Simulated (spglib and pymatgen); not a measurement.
Simulated powder pattern, Co Kα, λ = 1.79026 Å (kinematic, ideal powder, no thermal factors, no anomalous dispersion; the 14 strongest lines at most, above 1 %, up to 2θ = 90°):

```json
[
 {"2θ (°)": "22.48", "I/Imax (%)": "18"},
 {"2θ (°)": "28.54", "I/Imax (%)": "16"},
 {"2θ (°)": "29.58", "I/Imax (%)": "34"},
 {"2θ (°)": "37.47", "I/Imax (%)": "100"},
 {"2θ (°)": "38.50", "I/Imax (%)": "28"},
 {"2θ (°)": "42.12", "I/Imax (%)": "33"},
 {"2θ (°)": "45.04", "I/Imax (%)": "28"},
 {"2θ (°)": "45.88", "I/Imax (%)": "25"},
 {"2θ (°)": "46.58", "I/Imax (%)": "51"},
 {"2θ (°)": "48.62", "I/Imax (%)": "55"},
 {"2θ (°)": "64.59", "I/Imax (%)": "26"},
 {"2θ (°)": "68.97", "I/Imax (%)": "18"},
 {"2θ (°)": "76.37", "I/Imax (%)": "15"},
 {"2θ (°)": "78.39", "I/Imax (%)": "15"}
]
```

Task: To which candidate does the pattern belong?
(A) Er2Fe14Si3, P6₃/mmc (No. 194), a = b = 8.3055 Å, c = 8.1800 Å, α = β = 90.00°, γ = 120.00°
(B) Tb3Fe2Si7, Amm2 (No. 38), a = 4.0952 Å, b = 4.0405 Å, c = 24.5690 Å, α = β = γ = 90.00°
(C) Ho2FeSi2, C2/m (No. 12), a = 10.4027 Å, b = 4.1147 Å, c = 9.8874 Å, α = γ = 90.00°, β = 119.45°
(D) Er2Fe3Si5, P4/mnc (No. 128), a = b = 10.2705 Å, c = 5.4295 Å, α = β = γ = 90.00°

Result: D, Er2Fe3Si5, P4/mnc (No. 128), a = b = 10.2705 Å, c = 5.4295 Å, α = β = γ = 90.00°

Other candidates: Tb3Fe2Si7, DFT-relaxed, Materials Project mp-1208504; Ho2FeSi2, DFT-relaxed, Materials Project mp-1207028; Er2Fe14Si3, DFT-relaxed, Materials Project mp-1204517.

The structure is the DFT-relaxed one (GGA, GGA+U or r2SCAN) of Materials Project entry mp-680269. Worked out with spglib and pymatgen to 0.01 Å.
